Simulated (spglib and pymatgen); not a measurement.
Space group P-4m2 (No. 115); a = b = 4.2069 Å, c = 10.0685 Å, α = β = γ = 90.00°

| atom | site | symmetry | x | y | z |
|---|---|---|---|---|---|
| Ce | 2g | 2mm. | 0.0000 | 0.5000 | 0.2503 |
| Co | 1b | -4m2 | 0.5000 | 0.5000 | 0.0000 |
| Ge | 2g | 2mm. | 0.5000 | 0.0000 | 0.1191 |
| Ge | 2g | 2mm. | 0.5000 | 0.0000 | 0.3778 |
| Ru | 1d | -4m2 | 0.0000 | 0.0000 | 0.5000 |
| Ru | 1a | -4m2 | 0.0000 | 0.0000 | 0.0000 |
| Ru | 1c | -4m2 | 0.5000 | 0.5000 | 0.5000 |

### Question
What layers does a cut along (110) meet, and what is the surface unit cell?

### Answer
Surface mesh 5.949 Å × 10.068 Å, angle 90.0°, area 59.90 Å². The stacking repeats (up to a lateral shift) every 2.975 Å. Layers (atoms within 0.1 Å grouped), per mesh:

| layer | height (Å) | atoms | gap to next (Å) |
|---|---|---|---|
| 1 | 0.00 | Ce2 Ge4 | 1.49 |
| 2 | 1.49 | Ru3 Co | 1.49 |

Coordinates from mp-1227056 of the Materials Project (computed, not measured). (spglib and pymatgen; tolerance 0.01 Å.)
